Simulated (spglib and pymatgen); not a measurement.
# Ba$_{3}$Fe$_{2}$WO$_{9}$: one structure

The cell below is in an arbitrary setting: basis, origin, orientation and order of atoms are not standard.

```cif
data_Ba6Fe4O18W2
_chemical_formula_sum 'Ba6 Fe4 O18 W2'
_space_group_name_H-M_alt 'P 1'
_space_group_IT_number 1
_cell_length_a 15.53212
_cell_length_b 5.86010
_cell_length_c 5.86010
_cell_angle_alpha 60.000
_cell_angle_beta 67.834
_cell_angle_gamma 79.126
loop_
_space_group_symop_operation_xyz
  'x, y, z'
loop_
_atom_site_label
_atom_site_type_symbol
_atom_site_fract_x
_atom_site_fract_y
_atom_site_fract_z
_atom_site_occupancy
Ba1 Ba 0.74208 0.52389 0.50346 1
Ba2 Ba 0.09588 0.19055 0.81632 1
Ba3 Ba 0.24208 0.52389 0.00346 1
Ba4 Ba 0.59588 0.85722 0.98299 1
Ba5 Ba 0.40818 0.19055 0.50402 1
Ba6 Ba 0.90818 0.85722 0.67069 1
Fe1 Fe 0.50238 0.52389 0.74316 1
Fe2 Fe 0.13958 0.85722 0.43929 1
Fe3 Fe 0.63958 0.19055 0.27262 1
Fe4 Fe 0.00238 0.52389 0.24316 1
O1 O 0.75058 0.03929 0.01036 1
O2 O 0.57608 0.85249 0.50515 1
O3 O 0.41048 0.69514 0.49256 1
O4 O 0.25058 0.00849 0.47955 1
O5 O 0.41048 0.69514 0.00630 1
O6 O 0.07608 0.19528 0.33376 1
O7 O 0.91048 0.35264 0.67755 1
O8 O 0.75058 0.03929 0.46415 1
O9 O 0.57608 0.35959 0.50515 1
O10 O 0.91048 0.86638 0.16381 1
O11 O 0.07608 0.68819 0.84085 1
O12 O 0.25058 0.00849 0.02576 1
O13 O 0.07608 0.68819 0.33376 1
O14 O 0.57608 0.35959 0.99806 1
O15 O 0.91048 0.35264 0.16381 1
O16 O 0.41048 0.18139 0.00630 1
O17 O 0.25058 0.55469 0.47955 1
O18 O 0.75058 0.49308 0.01036 1
W1 W 0.83728 0.19055 0.07492 1
W2 W 0.33728 0.85722 0.24159 1
```

**Question.** What is the symmetry of this crystal? Give space group, standard cell and sites.

**Answer.** Hexagonal, point group 6mm, Pearson symbol hP30; the primitive cell holds 30 atoms. Sites, in one of the equivalent choices of origin:

Space group P6₃mc (No. 186); a = 5.860 Å, b = 5.860 Å, c = 14.384 Å, α = 90.00°, β = 90.00°, γ = 120.00°

| atom | site | symmetry | x | y | z |
|---|---|---|---|---|---|
| Ba | 2a | 3m. | 0.0000 | 0.0000 | 0.2463 |
| Ba | 2b | 3m. | 0.6667 | 0.3333 | 0.4124 |
| Ba | 2b | 3m. | 0.6667 | 0.3333 | 0.1001 |
| Fe | 2a | 3m. | 0.0000 | 0.0000 | 0.0066 |
| Fe | 2b | 3m. | 0.3333 | 0.6667 | 0.1438 |
| W | 2b | 3m. | 0.3333 | 0.6667 | 0.3415 |
| O | 6c | .m. | 0.0308 | 0.5154 | 0.2548 |
| O | 6c | .m. | 0.1712 | 0.3425 | 0.4147 |
| O | 6c | .m. | 0.1643 | 0.3286 | 0.0803 |

Coordinates from mp-1228376 of the Materials Project (computed, not measured). Analysis: spglib and pymatgen, 0.01 Å.
